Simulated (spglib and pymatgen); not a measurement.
DyCoSi₂ in Cmcm

Space group Cmcm (No. 63); a = 4.0090 Å, b = 16.1752 Å, c = 3.9460 Å, α = β = γ = 90.00°

| atom | site | symmetry | x | y | z |
|---|---|---|---|---|---|
| Dy | 4c | m2m | 0.0000 | 0.1084 | 0.7500 |
| Co | 4c | m2m | 0.0000 | 0.6792 | 0.2500 |
| Si | 4c | m2m | 0.0000 | 0.2502 | 0.2500 |
| Si | 4c | m2m | 0.0000 | 0.5431 | 0.2500 |

All Si atoms are moved by 0.15 Å along [010], the rest is kept.

**Question.** What space group results, and how do the sites split?

**Answer.** Orthorhombic, point group mm2 (order 4, from 8), Pearson symbol oS16. Geometry alone; nothing is said of energy. Sites in one of the equivalent settings:

Space group Amm2 (No. 38); a = 3.946 Å, b = 4.009 Å, c = 16.175 Å, α = 90.00°, β = 90.00°, γ = 90.00°

```tsv
atom	site	symmetry	x	y	z
Dy	2a	mm2	0.0000	0.0000	0.8916
Dy	2b	mm2	0.5000	0.5000	0.6084
Co	2a	mm2	0.0000	0.0000	0.6792
Co	2b	mm2	0.5000	0.5000	0.8208
Si	2b	mm2	0.5000	0.5000	0.2591
Si	2a	mm2	0.0000	0.0000	0.2595
Si	2b	mm2	0.5000	0.5000	0.9662
Si	2a	mm2	0.0000	0.0000	0.5524
```

The structure is the DFT-relaxed one (GGA, GGA+U or r2SCAN) of Materials Project entry mp-8742. Worked out with spglib and pymatgen to 0.01 Å.
